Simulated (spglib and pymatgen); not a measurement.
Rb₂LaCl₅ in Pnma

Space group Pnma (No. 62); a = 13.211 Å, b = 9.060 Å, c = 8.239 Å, α = β = γ = 90.00°

```tsv
atom	site	symmetry	x	y	z
Rb	8d	1	0.1710	0.0059	0.5547
La	4c	.m.	0.0053	0.2500	0.0723
Cl	4c	.m.	0.2981	0.2500	0.3413
Cl	4c	.m.	0.1790	0.2500	0.8757
Cl	4c	.m.	0.0083	0.2500	0.4163
Cl	8d	1	0.0751	0.5419	0.1644
```

### Question
Decompose the zone-centre vibrations into irreducible representations and say which are IR or Raman active.

### Answer
Point group mmm, 32 atoms in the primitive cell, 96 modes. Γ = 14Ag + 10B1g + 14B2g + 10B3g + 10Au + 14B1u + 10B2u + 14B3u. Acoustic: B1u + B2u + B3u. IR active: 13B1u + 9B2u + 13B3u. Raman active: 14Ag + 10B1g + 14B2g + 10B3g. Silent: 10Au. (Labels as in phonopy's character tables, standard setting.)

The structure is the DFT-relaxed one (GGA, GGA+U or r2SCAN) of Materials Project entry mp-1209610. Analysis: spglib and pymatgen, 0.01 Å.
